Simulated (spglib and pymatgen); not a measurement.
This cell was written in a non-standard basis with a shifted origin.

```xyz
4
Lattice="3.1526 3.1526 -6.5167 9.4578 -3.1526 -6.5167 3.1526 -3.1526 -6.5167" Properties=species:S:1:pos:R:3 pbc="T T T"
Ba     9.5113    -3.7802   -11.5492
Ba     6.3587    -3.7802    -8.2909
Ba    12.6639    -3.7802   -14.8076
Sr     6.3587    -0.6276   -11.5492
```

Q: Find the space group, the conventional cell and the occupied Wyckoff positions.

A: Tetragonal, point group 4/mmm, Pearson symbol tI8; the primitive cell holds 4 atoms. Sites, in one of the equivalent choices of origin:

Space group I4/mmm (No. 139); a = b = 6.305 Å, c = 13.033 Å, α = β = γ = 90.00°

```
atom  site  symmetry       x       y       z
----  ----  --------  ------  ------  ------
Ba      4d      -4m2  0.0000  0.5000  0.2500
Ba      2b     4/mmm  0.0000  0.0000  0.5000
Sr      2a     4/mmm  0.0000  0.0000  0.0000
```

Coordinates from mp-1183345 of the Materials Project (computed, not measured). By spglib and pymatgen, symprec 0.01 Å.
